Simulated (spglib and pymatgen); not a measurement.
```yaml
crystal:
  lattice:
    - [5.80744, 0.00000, 0.00000]
    - [0.00000, 4.68332, 0.00000]
    - [-0.20300, 0.00000, 10.07392]
  atoms:
    - { symbol: Ni, position: [0.75712, 0.51312, 0.22650] }
    - { symbol: Ni, position: [0.24288, 0.48688, 0.77350] }
    - { symbol: Ni, position: [0.24288, 0.01312, 0.27350] }
    - { symbol: Ni, position: [0.75712, 0.98688, 0.72650] }
    - { symbol: Ni, position: [0.50000, 0.00000, 0.00000] }
    - { symbol: Ni, position: [0.50000, 0.50000, 0.50000] }
    - { symbol: P, position: [0.25055, 0.57725, 0.09478] }
    - { symbol: P, position: [0.74945, 0.42275, 0.90522] }
    - { symbol: P, position: [0.74945, 0.07725, 0.40522] }
    - { symbol: P, position: [0.25055, 0.92275, 0.59478] }
    - { symbol: O, position: [0.46626, 0.73420, 0.16223] }
    - { symbol: O, position: [0.53374, 0.26580, 0.83777] }
    - { symbol: O, position: [0.53374, 0.23420, 0.33777] }
    - { symbol: O, position: [0.46626, 0.76580, 0.66223] }
    - { symbol: O, position: [0.05044, 0.69985, 0.17314] }
    - { symbol: O, position: [0.94956, 0.30015, 0.82686] }
    - { symbol: O, position: [0.94956, 0.19985, 0.32686] }
    - { symbol: O, position: [0.05044, 0.80015, 0.67314] }
    - { symbol: O, position: [0.25584, 0.80829, 0.45180] }
    - { symbol: O, position: [0.74416, 0.19171, 0.54820] }
    - { symbol: O, position: [0.74416, 0.30829, 0.04820] }
    - { symbol: O, position: [0.25584, 0.69171, 0.95180] }
    - { symbol: O, position: [0.26743, 0.24688, 0.60125] }
    - { symbol: O, position: [0.73257, 0.75312, 0.39875] }
    - { symbol: O, position: [0.73257, 0.74688, 0.89875] }
    - { symbol: O, position: [0.26743, 0.25312, 0.10125] }
```

Problem. Convert this structure to an XYZ file.

Solution. 
```xyz
26
Lattice="5.8074 0.0000 0.0000 0.0000 4.6833 0.0000 -0.2030 0.0000 10.0739" Properties=species:S:1:pos:R:3 pbc="T T T"
Ni     4.3509     2.4031     2.2817
Ni     1.2535     2.2802     7.7922
Ni     1.3550     0.0614     2.7552
Ni     4.2495     4.6219     7.3187
Ni     2.9037     0.0000     0.0000
Ni     2.8022     2.3417     5.0370
P      1.4358     2.7034     0.9548
P      4.1686     1.9799     9.1191
P      4.2701     0.3618     4.0822
P      1.3343     4.3215     5.9918
O      2.6748     3.4385     1.6343
O      2.9296     1.2448     8.4396
O      3.0311     1.0968     3.4027
O      2.5733     3.5865     6.6713
O      0.2578     3.2776     1.7442
O      5.3467     1.4057     8.3297
O      5.4482     0.9360     3.2928
O      0.1563     3.7474     6.7812
O      1.3941     3.7855     4.5514
O      4.2104     0.8978     5.5225
O      4.3119     1.4438     0.4856
O      1.2926     3.2395     9.5884
O      1.4310     1.1562     6.0569
O      4.1734     3.5271     4.0170
O      4.0719     3.4979     9.0539
O      1.5325     1.1854     1.0200
```

The structure is the DFT-relaxed one (GGA, GGA+U or r2SCAN) of Materials Project entry mp-22697. Analysis: spglib and pymatgen, 0.01 Å.
